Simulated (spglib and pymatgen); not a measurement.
Simulated powder pattern, Cu Kα, λ = 1.54184 Å (kinematic, ideal powder, no thermal factors, no anomalous dispersion; the 14 strongest lines at most, above 1 %, up to 2θ = 90°):

```tsv
2θ (°)	I/Imax (%)
30.91	100
31.02	47
31.22	47
31.56	99
43.62	27
44.92	23
45.54	23
54.70	22
54.95	21
55.60	21
55.72	21
55.93	21
56.18	20
64.41	15
```

Problem. To which candidate does the pattern belong?
A) LaTaN2O, C2/m (No. 12), a = 7.9669 Å, b = 8.0708 Å, c = 5.7346 Å, α = γ = 90.00°, β = 133.64°
B) Ba2LaTaO6, R-3, hexagonal axes (No. 148), a = b = 6.2004 Å, c = 14.9501 Å, α = β = 90.00°, γ = 120.00°
C) Ba2LaTaO6, C2/m (No. 12), a = 10.5441 Å, b = 6.0937 Å, c = 6.1706 Å, α = γ = 90.00°, β = 125.19°
D) SrTaNO2, I4/mcm (No. 140), a = b = 5.6765 Å, c = 8.2526 Å, α = β = γ = 90.00°

Solution. A, LaTaN2O, C2/m (No. 12), a = 7.9669 Å, b = 8.0708 Å, c = 5.7346 Å, α = γ = 90.00°, β = 133.64°

Other candidates: Ba2LaTaO6, DFT-relaxed, Materials Project mp-13056; SrTaNO2, DFT-relaxed, Materials Project mp-552454; Ba2LaTaO6, DFT-relaxed, Materials Project mp-13055.

Coordinates from mp-550514 of the Materials Project (computed, not measured). Analysis: spglib and pymatgen, 0.01 Å.
